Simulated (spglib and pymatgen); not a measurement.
**CaHg2 in P6/mmm**

Space group P6/mmm (No. 191); a = b = 4.950 Å, c = 3.582 Å, α = β = 90.00°, γ = 120.00°

| atom | site | symmetry | x | y | z |
|---|---|---|---|---|---|
| Ca | 1a | 6/mmm | 0.0000 | 0.0000 | 0.0000 |
| Hg | 2d | -6m2 | 0.3333 | 0.6667 | 0.5000 |

### Question
Describe the stacking of atomic layers parallel to (001) and the surface mesh of an ideal cut.

### Answer
Surface mesh 4.950 Å × 4.950 Å, angle 120.0°, area 21.22 Å². The stacking repeats (up to a lateral shift) every 3.582 Å. Layers (atoms within 0.1 Å grouped), per mesh:

```
layer  height (Å)  atoms  gap to next (Å)
-----  ----------  -----  ---------------
1            0.00    Hg2             1.79
2            1.79     Ca             1.79
```

Structure: Materials Project mp-11287, relaxed with DFT. By spglib and pymatgen, symprec 0.01 Å.
